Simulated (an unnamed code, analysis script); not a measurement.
## Fixed-spin-moment curve of VAu4: two spin channels first

unnamed code; unnamed-code DFT, two collinear spin channels, from typed moments; PBEsol, PAW set soft_1; PAW set soft_1.

First a free collinear run, to see which state the typed moments lead to.

input.yaml reads:

```yaml
crystal:
  lattice:
    - [-3.2455251747, 3.2455251747, 2.01502802]
    - [3.2455251747, -3.2455251747, 2.01502802]
    - [3.2455251747, 3.2455251747, -2.01502802]
  atoms:
    - { symbol: V, position: [0.0, 0.0, 0.0], spin: 1.5 }
    - { symbol: Au, position: [0.60341642, 0.20474355, 0.80815997] }
    - { symbol: Au, position: [0.39658358, 0.79525645, 0.19184003] }
    - { symbol: Au, position: [0.20474355, 0.39658358, 0.60132713] }
    - { symbol: Au, position: [0.79525645, 0.60341642, 0.39867287] }
magnetization:
  spin_polarized: true
kpoints:
  mp_grid: { grid: [10, 10, 10] }
hamiltonian:
  xc: pbesol
  pseudopotentials: { kind: paw, paw: { folder: soft_1 }, xc_functional: pbe }
scf:
  occupations: { method: fermi_dirac, width: 0.05 }
  max_iter: 120
  convergence: { dr2_threshold: 1.0e-08 }
  lower_state_search: "off"
output:
  write_density: true
  write_potential: true
  elf: true
  volumetric_format: npy
```

Command:

```console
$ dft run input.yaml --threads 1 --pin off --max-ram 2560MiB --backend cpu --events-out ev --progress --plain --runs-dir out
```

Before running it: what should come out for the spin moment in the atom's sphere?

The site moments add up to 1.80 μB, near the cell's 1.91 μB; the rest lies between the atoms. Symmetry leaves 2 kinds of site among the 5 atoms, and equivalent atoms carry values of equal size.

Valence density in the ab plane of the conventional cell at fractional z = 0.000, with atoms of V and Au within 0.2 Å of it. It is the smooth field of the valence electrons, not physical close to the nuclei.

ELF in the ab plane of the conventional cell at fractional z = 0.000, with atoms of V and Au within 0.2 Å of it.

Spin moment in the atom's sphere by atom:

```csv
atom,spin moment in the atom's sphere (μB)
V1,1.80
Au2,0.00
Au3,0.00
Au4,0.00
Au5,0.00
```

Tables count atoms from 1; parts of the log count from 0.

Spin density in the ab plane of the conventional cell at fractional z = 0.000, with atoms of V and Au within 0.2 Å of it.

Ten even steps from '0' (0.0 e/Å³) to '9' (1.9 e/Å³), each cell a mean:
```
731000000000000026
310000000000000002
000000000000000000
000000000000000000
000000000000000000
000000000000000000
000000000000000000
000000000000000000
000000000000000000
000000000000000000
000000000000000000
000000000000000000
000000000000000000
000000000000000000
000000000000000000
100000000000000001
520000000000000013
951000000000000037
```
Columns run along a (6.5 Å), rows up along b (6.5 Å), edges of the conventional cell, whose origin can differ from the input's. Atoms in or near the plane, at fractional coordinates: V at (0.00, 0.00), Au at (0.20, 0.40), Au at (0.80, 0.60), Au at (0.40, 0.80), Au at (0.60, 0.20).

Values in e/Å³, 10 rows by 16 columns, each cell a mean:
```
 8  3  0  0  0  1  2  1  0  0  0  0  0  0  1  6
 0  0  0  0  2  7 11  8  2  0  0  0  0  0  0  0
 0  0  0  0  2  6 10  7  2  0  0  1  2  2  1  0
 0  0  0  0  0  1  1  1  0  0  1  5 11 10  4  1
 0  0  1  2  1  0  0  0  0  0  1  3  8  8  3  1
 0  2  8 11  7  2  0  0  0  0  0  0  1  1  0  0
 0  2  6  9  6  2  0  0  1  2  2  1  0  0  0  0
 0  0  1  1  1  0  0  1  6 11 10  4  1  0  0  0
 1  0  0  0  0  0  0  1  4  8  7  3  0  0  0  1
11  4  0  0  0  0  0  0  0  1  1  0  0  0  2  8
```
Columns run along a (6.5 Å), rows up along b (6.5 Å), edges of the conventional cell, whose origin can differ from the input's. Atoms in or near the plane, at fractional coordinates: V at (0.00, 0.00), Au at (0.20, 0.40), Au at (0.80, 0.60), Au at (0.40, 0.80), Au at (0.60, 0.20).

Ten even steps from '_' (0.13) to '@' (0.77), each cell a mean:
```
%%##::__..::::::::..__________..++%%
**--__..--==++++==--..__________::++
..____::--++**##**==::______....__..
______::--++%%@@##==::......::--::..
______..::++**##**==....::--====--::
________..--==++==::..::==++**++==::
________....::::::....::++##@@##++::
......::::............::++##@@##++::
..::======--::..____..::--++**++==..
..--++####++--....__......::----::..
..==**@@@@**--::....::..........____
..==**####++--....::----::....______
..--==++++==::..::==++**==--..______
..::------::....--++%%%%**==::..____
__..::::....__..--**%%@@**==::..____
--..__________..::++****++--::____--
%%++..__________..--====--::..__--##
%%%%==__________............__..**%%
```
Columns run along a (6.5 Å), rows up along b (6.5 Å), edges of the conventional cell, whose origin can differ from the input's. Atoms in or near the plane, at fractional coordinates: V at (0.00, 0.00), Au at (0.20, 0.40), Au at (0.80, 0.60), Au at (0.40, 0.80), Au at (0.60, 0.20).

Wall times in the study that this comes from, which may hold more runs than are used here (unnamed code, VAu4, 5 atoms, cutoff 420 eV), on shared hosts:

| run | level | k-mesh | hardware | runs | wall time |
| --- | --- | --- | --- | --- | --- |
| SCF | PBEsol, spin-polarised | 10×10×10 | 1 thread of Intel Xeon at 2.50GHz (Skylake/Cascade Lake) | 1 | 5.9 min |
| SCF, from a saved state | PBEsol, spin-polarised | 11×11×11 | 2 threads of Intel Xeon at 2.50GHz (Skylake/Cascade Lake) | 1 | 99 s |
| SCF | PBEsol | 11×11×11 | 1 thread of Intel Xeon at 2.50GHz (Skylake/Cascade Lake) | 2 | 1.9 to 2.1 min each |
| SCF | PBEsol, spin-polarised | 11×11×11 | 1 thread of Intel Xeon at 2.50GHz (Skylake/Cascade Lake) | 13 | 3.5 to 5.6 min each |

Each time is that of one step. Some steps read the files of earlier runs, which need not all be listed here.

[Logs and program files are shortened in this print: banners, set-up blocks, solver, clock and traceback lines can be left out without a mark of their own.]

[Logs are printed without paths, hosts, clocks, repeated set-up lines and the standing remarks that a program may print on its own settings, such as how far it seeks lower states.]

[Hosts, paths, dates, database ids (printed as entryN), source tags and the programs' standing remarks are cut or masked in the printed files.]
